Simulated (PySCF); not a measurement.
Gas-phase reaction: SnH3F + F2O ⇌ SnHF3 + H2O

Energies from PySCF, thermal terms from the rigid-rotor harmonic-oscillator model, ideal gas at 1 bar. † marks an energy on the PBE0/def2-TZVP geometry and frequencies. CCSD(T) freezes the core. All species are closed-shell singlets. B3LYP is the form with VWN-RPA correlation. Sn: scalar-relativistic def2 core potential, no spin-orbit coupling. SnH3F, SnHF3: computed as isolated molecules; such fragments, hydroxides, amides, oligomers or adducts are transient or little studied in the gas. CCSD(T) isn't extrapolated to the basis-set limit; its ΔH°(298 K) is -846.1 kJ in def2-SVP and -879.9 kJ in def2-TZVPP. The harmonic model lacks anharmonicity and excited electronic states, which grow with temperature; levels with a mode under 35 cm⁻¹ are left out.

ΔH° and ΔS° at 298 K: B3LYP/def2-TZVP† -850 kJ, -9 J/K; CCSD(T)/def2-SVP† -846 kJ, -9 J/K; CCSD(T)/def2-TZVPP† -880 kJ, -9 J/K; HF/def2-TZVP† -941 kJ, -9 J/K.

Problem. With the heat capacities included, give log10 K (1 bar) at 500, 600, 800, 1000, 2500 K from B3LYP/def2-TZVP†, CCSD(T)/def2-SVP†, CCSD(T)/def2-TZVPP†, HF/def2-TZVP†.

Solution. 
| T (K) | B3LYP/def2-TZVP† | CCSD(T)/def2-SVP† | CCSD(T)/def2-TZVPP† | HF/def2-TZVP† |
|---|---|---|---|---|
| 500 | 88.3 | 88.0 | 91.5 | 97.9 |
| 600 | 73.6 | 73.2 | 76.2 | 81.5 |
| 800 | 55.1 | 54.9 | 57.1 | 61.0 |
| 1000 | 44.0 | 43.8 | 45.6 | 48.8 |
| 2500 | 17.3 | 17.2 | 17.9 | 19.2 |
